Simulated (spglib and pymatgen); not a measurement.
**K2Te2Pt in Immm**

Space group Immm (No. 71); a = 3.9882 Å, b = 7.9309 Å, c = 10.3256 Å, α = β = γ = 90.00°

```tsv
atom	site	symmetry	x	y	z
K	4j	mm2	0.0000	0.5000	0.2065
Te	4h	m2m	0.5000	0.2216	0.0000
Pt	2a	mmm	0.0000	0.0000	0.0000
```

### Question
Do the factor-group analysis of the Γ-point phonons.

### Answer
Point group mmm, 5 atoms in the primitive cell, 15 modes. Γ = 2Ag + B1g + B2g + 2B3g + 3B1u + 3B2u + 3B3u. Acoustic: B1u + B2u + B3u. IR active: 2B1u + 2B2u + 2B3u. Raman active: 2Ag + B1g + B2g + 2B3g. Silent: none. (Labels as in phonopy's character tables, standard setting.)

Structure: Materials Project mp-8623, relaxed with DFT. By spglib and pymatgen, symprec 0.01 Å.
